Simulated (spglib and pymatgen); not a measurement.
**EuAgP in P6₃/mmc**

```cif
data_Ag2Eu2P2
_chemical_formula_sum 'Eu2 Ag2 P2'
_space_group_name_H-M_alt 'P63/mmc'
_space_group_IT_number 194
_space_group_name_Hall '-P 6c 2c'
_cell_length_a 4.37477
_cell_length_b 4.37477
_cell_length_c 8.04558
_cell_angle_alpha 90.000
_cell_angle_beta 90.000
_cell_angle_gamma 120.000
loop_
_atom_site_label
_atom_site_type_symbol
_atom_site_symmetry_multiplicity
_atom_site_Wyckoff_symbol
_atom_site_fract_x
_atom_site_fract_y
_atom_site_fract_z
_atom_site_occupancy
Eu1 Eu 2 a 0.00000 0.00000 0.00000 1
Ag1 Ag 2 d 0.66667 0.33333 0.25000 1
P1 P 2 c 0.33333 0.66667 0.25000 1
```

Question: Do the factor-group analysis of the Γ-point phonons.

Answer: Point group 6/mmm, 6 atoms in the primitive cell, 18 modes. Γ = 2B1g + 2E2g + 3A2u + B2u + 3E1u + E2u. Acoustic: A2u + E1u. IR active: 2A2u + 2E1u. Raman active: 2E2g. Silent: 2B1g + B2u + E2u. (Labels as in phonopy's character tables, standard setting.)

The structure is the DFT-relaxed one (GGA, GGA+U or r2SCAN) of Materials Project entry mp-20482. By spglib and pymatgen, symprec 0.01 Å.
